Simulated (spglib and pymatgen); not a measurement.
## NaLuO2: one structure

```yaml
crystal:
  lattice:
    - [-2.26686, 2.26686, 5.06043]
    - [2.26686, -2.26686, 5.06043]
    - [2.26686, 2.26686, -5.06043]
  atoms:
    - { symbol: Na, position: [0.25000, 0.75000, 0.50000] }
    - { symbol: Na, position: [0.50000, 0.50000, 0.00000] }
    - { symbol: Lu, position: [0.75000, 0.25000, 0.50000] }
    - { symbol: Lu, position: [0.00000, 0.00000, 0.00000] }
    - { symbol: O, position: [0.97017, 0.47017, 0.50000] }
    - { symbol: O, position: [0.22017, 0.22017, 0.00000] }
    - { symbol: O, position: [0.77983, 0.77983, 0.00000] }
    - { symbol: O, position: [0.52983, 0.02983, 0.50000] }
```

Task: Compute the reciprocal basis b1, b2, b3 (a_i·b_j = 2π δ_ij).

Result: rows in 1/Å:
```
0.0000  1.3859  0.6208
1.3859  0.0000  0.6208
1.3859  1.3859  0.0000
```

Zone volume 2.385 Å⁻³.

Task: Reduce the Γ-centred 10×10×10 Monkhorst–Pack mesh by symmetry and time reversal: how many points are left?

Result: 102 of 1000.

Structure: Materials Project mp-754043, relaxed with DFT. Analysis: spglib and pymatgen, 0.01 Å.
